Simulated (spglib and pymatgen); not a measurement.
Ho$_{5}$Ir$_{2}$ in C2/c

Space group C2/c (No. 15); a = 15.6277 Å, b = 6.4853 Å, c = 7.1702 Å, α = γ = 90.00°, β = 96.81°

```
atom  site  symmetry       x       y       z
----  ----  --------  ------  ------  ------
Ho      8f         1  0.0909  0.1212  0.4183
Ho      8f         1  0.2788  0.0672  0.1814
Ho      4e         2  0.0000  0.5727  0.2500
Ir      8f         1  0.1095  0.2823  0.0734
```

Problem. How many optical modes are there at Γ, of which symmetry, and which show in IR and Raman spectra?

Solution. Point group 2/m, 14 atoms in the primitive cell, 42 modes. Γ = 10Ag + 11Bg + 10Au + 11Bu. Acoustic: Au + 2Bu. IR active: 9Au + 9Bu. Raman active: 10Ag + 11Bg. Silent: none. (Labels as in phonopy's character tables, standard setting.)

Coordinates from mp-1104687 of the Materials Project (computed, not measured). Worked out with spglib and pymatgen to 0.01 Å.
